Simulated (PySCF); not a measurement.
All values below come from PBE-D3(BJ)/def2-TZVP // PBE-D3(BJ)/def2-SVP in PySCF. Isolated molecules, 0 K electronic values unless said otherwise. One relaxed conformer stands for a flexible species; it need not be the lowest. Excitations are Tamm–Dancoff values on a coarser integration grid. The basis has no diffuse functions, so Rydberg states are missing or too high.

Reference species: [B(F)3(NH3)] (neutral, multiplicity 1).

| Property | Value |
|---|---|
| LUMO | -1.08 eV |
| T1 excitation (TDA) | 7.01 eV |
| S1 excitation (TDA) | 7.04 eV |

Changed species: [B(F)3(H2O)] (adduct with H2O; the reference has adduct with NH3).

Give the shifts of the LUMO, T1 excitation (TDA) and S1 excitation (TDA).

the LUMO falls by 0.18 eV, to -1.26 eV; the T1 excitation (TDA) rises by 0.50 eV, to 7.51 eV; the S1 excitation (TDA) rises by 0.51 eV, to 7.55 eV.
